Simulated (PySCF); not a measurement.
All values below come from TPSSh-D3(BJ)/def2-TZVP // PBE-D3(BJ)/def2-SVP run with PySCF. Isolated molecules, 0 K electronic values unless said otherwise. One relaxed conformer stands for a flexible species; it need not be the lowest. 

Reference species: [Sc(N(CH3)2)2(Br)] (neutral, multiplicity 1).

```yaml
coordination_number: 5
charge on the central atom (Mulliken): 1.05 e
LUMO: -1.94 eV
```

Changed species: [Sc(N(CH3)2)3] (0 of 3 N(CH3)2 replaced by Br; the reference has 1 of 3 N(CH3)2 replaced by Br).

Give the shifts of the coordination number, charge on the central atom (Mulliken) and LUMO.

the coordination number increases by 4, to 9; the charge on the central atom (Mulliken) rises by 0.03 e, to 1.08 e; the LUMO rises by 0.56 eV, to -1.38 eV.
